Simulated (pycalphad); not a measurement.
# Freezing of Mg-Zn alloys with rising Zn

Computed with pycalphad from the COST 507 light-alloy database (1999), at 1 atm. The data set is of 1999 and partly superseded. Phase fractions are per mole of atoms.

Scheil-Gulliver runs (no diffusion in the solid, steps of 2 K) beside full equilibrium.

```
alloy              liquidus (K)  Scheil, half solid (K)  Scheil, 80 % solid (K)  Scheil, invariant end (K)  liquid left at that end  equilibrium solidus (K)
-----------------  ------------  ----------------------  ----------------------  -------------------------  -----------------------  -----------------------
Mg-9.795Zn (wt.%)           892                     862                     769                        614                     0.10                      614
Mg-12.81Zn (wt.%)           881                     840                     705                        614                     0.13                      614
Mg-18.48Zn (wt.%)           858                     793    at the invariant end                        614                     0.21                      614
Mg-33.11Zn (wt.%)    (withheld)              (withheld)    at the invariant end                        614               (withheld)                      614
Mg-41.28Zn (wt.%)           726    at the invariant end    at the invariant end                        614                     0.65                      614
```

**Question.** Fill in the missing entries.

**Answer.** 
- Mg-33.11Zn (wt.%), liquidus (K): 783
- Mg-33.11Zn (wt.%), Scheil, half solid (K): 614
- Mg-33.11Zn (wt.%), liquid left at that end: 0.49
